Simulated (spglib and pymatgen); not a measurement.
Sb₇Pd₂₀ in R-3

Space group R-3, hexagonal axes (No. 148); a = 11.829 Å, b = 11.829 Å, c = 11.102 Å, α = 90.00°, β = 90.00°, γ = 120.00°

```json
[
 {"atom": "Sb", "site": "3a", "symmetry": "-3.", "x": "0.0000", "y": "0.0000", "z": "0.0000"},
 {"atom": "Sb", "site": "18f", "symmetry": "1", "x": "0.2311", "y": "0.0394", "z": "0.3138"},
 {"atom": "Pd", "site": "6c", "symmetry": "3.", "x": "0.0000", "y": "0.0000", "z": "0.3773"},
 {"atom": "Pd", "site": "18f", "symmetry": "1", "x": "0.1522", "y": "0.1886", "z": "0.1898"},
 {"atom": "Pd", "site": "18f", "symmetry": "1", "x": "0.2503", "y": "0.0470", "z": "0.0595"},
 {"atom": "Pd", "site": "18f", "symmetry": "1", "x": "0.1169", "y": "0.4256", "z": "0.2166"}
]
```

Task: Can this crystal be polar, piezoelectric or chiral, and how many independent tensor components has it?

Result: 
```
Item                                                                                                                 Result
------------------------  -------------------------------------------------------------------------------------------------
Point group                                                                                                              -3
Centre of inversion                                                                                                     yes
Chiral (Sohncke) group                                                                                                   no
Spontaneous polarisation                                                                                          forbidden
Dielectric tensor                                                                     2 independent; non-zero ε11, ε22, ε33
Piezoelectric tensor                                                                                               all zero
Elastic tensor            7 independent; non-zero C11, C12, C13, C14, C15, C22, C23, C24, C25, C33, C44, C46, C55, C56, C66
```

(Cartesian frame: a along x, b in the xy plane; Voigt indices.)

Coordinates from mp-30066 of the Materials Project (computed, not measured). (spglib and pymatgen; tolerance 0.01 Å.)
